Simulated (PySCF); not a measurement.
Gas-phase reaction: In2O + 2 HOF ⇌ 2 InF + 3 O + H2

Method: PySCF energies (xtb for GFN2) plus ideal-gas RRHO corrections (1 bar). † marks an energy on the PBE0/def2-TZVP geometry and frequencies; other levels use their own. MP2 and CCSD(T) freeze the core. Open shells (unrestricted): O (multiplicity 3, electronic degeneracy 9); the rest are closed-shell singlets. GFN2 has no spin-polarisation term. Spin-orbit splitting is ignored; it lowers the true energy and changes the entropy of O. In: scalar-relativistic def2 core potential, no spin-orbit coupling. MP2 isn't extrapolated to the basis-set limit; its ΔH°(298 K) is 482.3 kJ in def2-SVP and 557.3 kJ in def2-TZVPP. CCSD(T) isn't extrapolated to the basis-set limit; its ΔH°(298 K) is 426.6 kJ in def2-SVP and 486.2 kJ in def2-TZVPP. The harmonic model lacks anharmonicity and excited electronic states, which grow with temperature; levels with a mode under 35 cm⁻¹ are left out. Soft modes under 120 cm⁻¹ make the harmonic entropy rough for In2O. Warning, large T1 diagnostic: In2O (CCSD(T)/def2-TZVPP†).

| level | ΔE electronic, kJ | ΔH°(298 K), kJ | ΔS°(298 K), J/K | ΔG°(2500 K), kJ |
|---|---|---|---|---|
| BLYP/def2-TZVP† | 608 | 570 | 331 | -315 |
| CCSD(T)/def2-SVP† | 464 | 427 | 331 | -459 |
| CCSD(T)/def2-TZVPP† | 524 | 486 | 331 | -399 |
| GFN2-xTB | 1577 | 1542 | 344 | 628 |
| HF/def2-TZVP† | -162 | -199 | 331 | -1085 |
| MP2/def2-SVP† | 520 | 482 | 331 | -403 |
| MP2/def2-TZVPP† | 595 | 557 | 331 | -328 |
| PBE/def2-TZVP† | 681 | 643 | 331 | -242 |
| LDA/def2-TZVP† | 956 | 919 | 331 | 33 |
| ωB97X-V/def2-TZVP† | 560 | 523 | 331 | -362 |
ΔH° is lowest at HF/def2-TZVP† and highest at GFN2-xTB. No reference value is set beside these.
